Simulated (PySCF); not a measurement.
Gas-phase reaction: 2 SiH3 + 2 SiCl2 = 3 SiH2Cl + SiCl

Method: PySCF energies (xtb for GFN2) plus ideal-gas RRHO corrections (1 bar). † marks an energy on the PBE0/def2-TZVP geometry and frequencies; other levels use their own. Open shells (unrestricted): SiH3 (multiplicity 2), SiH2Cl (multiplicity 2), SiCl (multiplicity 2); the rest are closed-shell singlets. GFN2 has no spin-polarisation term. Spin-orbit splitting is ignored; it lowers the true energy and changes the entropy of SiCl. SiH2Cl: computed as isolated molecules; such fragments, hydroxides, amides, oligomers or adducts are transient or little studied in the gas.

PBE0/def2-TZVP gives ΔH°(298 K) = 148 kJ.

**Question.** What do HF/def2-TZVP†, GFN2-xTB, PBE0/def2-QZVP† give?

**Answer.** HF/def2-TZVP†: 73 kJ; GFN2-xTB: 141 kJ; PBE0/def2-QZVP†: 146 kJ. For scale, ΔH°(298 K) is 148 kJ at this level, 190 kJ at ωB97M-V/def2-TZVP†, and runs from 73 to 190 kJ over the 20 levels computed († marks an energy on the PBE0/def2-TZVP geometry).
